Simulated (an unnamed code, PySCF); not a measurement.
Ways to break one bond of [CH3][Ge]([CH3])([CH3])[F] [fluoro(trimethyl)germane]:

A. [CH3][Ge]([CH3])([CH3])[F] -> [CH2][Ge]([CH3])([CH3])[F] + H atom
B. [CH3][Ge]([CH3])([CH3])[F] [fluoro(trimethyl)germane] → [CH3] (CH3) + [CH3][Ge]([CH3])[F]

Quantity: bond dissociation energy (enthalpy at 298 K, with B3LYP-D3(BJ) rigid-rotor harmonic-oscillator terms), kcal/mol. Geometries: B3LYP-D3(BJ)/def2-TZVP minima from the unnamed code, one conformer each, not searched for the lowest. Frequencies are from the unnamed code or PySCF. Valence correlation only, unless marked. Open shells are spin-unrestricted. Spin-orbit coupling is left out. Frozen are the shells of the preceding noble gas and the d and f shells that filled before the atom's block. No relativistic terms. CBS(X,Y): correlation extrapolated as X^-3; Hartree-Fock from the larger set.

```
   PBE0/def2-TZVPD (unnamed code)  BHLYP-D4/def2-TZVPD (unnamed code + dftd4)  CCSD(T)/cc-pVQZ (unnamed code)  CCSD(T)/CBS(cc-pVTZ,cc-pVQZ) (unnamed code)
-  ------------------------  ------------------------------------  ------------------------  -------------------------------------
A                      99.4                                  99.4                     102.4                             (withheld)
B                      79.0                                  78.0                      82.9                             (withheld)
```

Fill in the missing entries.


- A, CCSD(T)/CBS(cc-pVTZ,cc-pVQZ) (unnamed code): 103.0
- B, CCSD(T)/CBS(cc-pVTZ,cc-pVQZ) (unnamed code): 83.7
